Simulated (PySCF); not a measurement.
Breaking a bond: NaH, singlet.

Levels: UHF/cc-pVTZ (PySCF); RHF/cc-pVTZ (PySCF); UKS-BLYP = unrestricted BLYP/cc-pVTZ (PySCF); RKS-BLYP = restricted BLYP/cc-pVTZ in PySCF 2.14.0; UKS-r2SCAN = PySCF with unrestricted r2SCAN/cc-pVTZ; RKS-r2SCAN = restricted r2SCAN/cc-pVTZ run with PySCF; UKS-TPSSh = unrestricted TPSSh/cc-pVTZ (PySCF); RKS-TPSSh = restricted TPSSh/cc-pVTZ run with PySCF.

Scanned distances (Å): 1.41, 1.52, 1.62, 1.69, 1.76, 1.82, 1.89, 1.94, 2.01, 2.06, 2.22, 2.36, 2.56, 2.86, 3.12, 3.44, 3.76, 4.18, 4.66, 5.16, 5.69, 6.64, 7.61.

Where does the unrestricted solution first break spin symmetry (<S²> of 0.01 or more)?

UHF: between 2.22 and 2.36 Å; UKS-BLYP: between 2.86 and 3.12 Å; UKS-r2SCAN: between 2.36 and 2.56 Å; UKS-TPSSh: between 2.86 and 3.12 Å.

```csv
R / Å,<S²> UHF,E(RHF) − E(UHF) / kcal/mol,<S²> UKS-BLYP,E(RKS-BLYP) − E(UKS-BLYP) / kcal/mol,<S²> UKS-r2SCAN,E(RKS-r2SCAN) − E(UKS-r2SCAN) / kcal/mol,<S²> UKS-TPSSh,E(RKS-TPSSh) − E(UKS-TPSSh) / kcal/mol
1.41,0.00,0.0,0.00,0.0,0.00,0.0,0.00,0.0
1.52,0.00,0.0,0.00,0.0,0.00,0.0,0.00,0.0
1.62,0.00,0.0,0.00,0.0,0.00,0.0,0.00,0.0
1.69,0.00,0.0,0.00,0.0,0.00,0.0,0.00,0.0
1.76,0.00,0.0,0.00,0.0,0.00,0.0,0.00,0.0
1.82,0.00,0.0,0.00,0.0,0.00,0.0,0.00,0.0
1.89,0.00,0.0,0.00,0.0,0.00,0.0,0.00,0.0
1.94,0.00,0.0,0.00,0.0,0.00,0.0,0.00,0.0
2.01,0.00,0.0,0.00,0.0,0.00,0.0,0.00,0.0
2.06,0.00,0.0,0.00,0.0,0.00,0.0,0.00,0.0
2.22,0.00,0.0,0.00,0.0,0.00,0.0,0.00,0.0
2.36,0.14,0.1,0.00,0.0,0.00,0.0,0.00,0.0
2.56,0.44,1.7,0.00,0.0,0.01,0.0,0.00,0.0
2.86,0.70,6.7,0.00,0.0,0.25,0.8,0.00,0.0
3.12,0.82,12.3,0.21,0.4,0.43,2.4,0.30,0.7
3.44,0.91,19.7,0.40,1.6,0.58,5.0,0.55,3.1
3.76,0.95,26.9,0.53,3.2,0.68,7.7,0.67,6.1
4.18,0.98,35.8,0.65,5.3,0.77,11.0,0.76,9.8
4.66,0.99,44.5,0.73,7.4,0.83,14.2,0.82,13.4
5.16,1.00,52.3,0.78,9.2,0.88,16.8,0.86,16.4
5.69,1.00,59.0,0.82,10.6,0.91,19.0,0.88,18.8
6.64,1.00,68.1,0.85,12.2,0.93,21.4,0.90,21.6
7.61,1.00,74.2,1.00,12.2,1.00,22.6,0.91,23.2
```
